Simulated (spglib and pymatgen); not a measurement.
**Zn3Pt: one structure**

Input:

```
Zn3Pt
1.0
   -1.87138     1.87138     3.98758
    1.87138    -1.87138     3.98758
    1.87138     1.87138    -3.98758
Zn Pt
3 1
Direct
  0.75000   0.25000   0.50000
  0.25000   0.75000   0.50000
  0.50000   0.50000   0.00000
  0.00000   0.00000   0.00000
```

Problem. Determine the space group and list the independent atoms.

Solution. Tetragonal, point group 4/mmm, Pearson symbol tI8; the primitive cell holds 4 atoms. Sites, in one of the equivalent choices of origin:

Space group I4/mmm (No. 139); a = b = 3.743 Å, c = 7.975 Å, α = β = γ = 90.00°

| atom | site | symmetry | x | y | z |
|---|---|---|---|---|---|
| Zn | 4d | -4m2 | 0.0000 | 0.5000 | 0.2500 |
| Zn | 2b | 4/mmm | 0.0000 | 0.0000 | 0.5000 |
| Pt | 2a | 4/mmm | 0.0000 | 0.0000 | 0.0000 |

Structure: Materials Project mp-865355, relaxed with DFT. By spglib and pymatgen, symprec 0.01 Å.
